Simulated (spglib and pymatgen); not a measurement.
# HoBr3 in P6₃/mmc

Space group P6₃/mmc (No. 194); a = b = 9.991 Å, c = 3.717 Å, α = β = 90.00°, γ = 120.00°

| atom | site | symmetry | x | y | z |
|---|---|---|---|---|---|
| Ho | 2d | -6m2 | 0.6667 | 0.3333 | 0.2500 |
| Br | 6h | mm2 | 0.2123 | 0.4246 | 0.2500 |

**Question.** Describe the stacking of atomic layers parallel to (110) and the surface mesh of an ideal cut.

**Answer.** Surface mesh 3.717 Å × 17.305 Å, angle 90.0°, area 64.32 Å². The stacking repeats (up to a lateral shift) every 4.995 Å. Layers (atoms within 0.1 Å grouped), per mesh:

| layer | height (Å) | atoms | formal charge | gap to next (Å) |
|---|---|---|---|---|
| 1 | 0.00 | Br2 Ho2 | +4 | 1.81 |
| 2 | 1.81 | Br2 | -2 | 1.37 |
| 3 | 3.18 | Br2 | -2 | 1.81 |

With formal charges Ho +3, Br -1: the layers are charged, but a repeat unit that starts at layer 3 has no dipole, Tasker type II (non-polar for that cut).

Coordinates from mp-977375 of the Materials Project (computed, not measured). By spglib and pymatgen, symprec 0.01 Å.
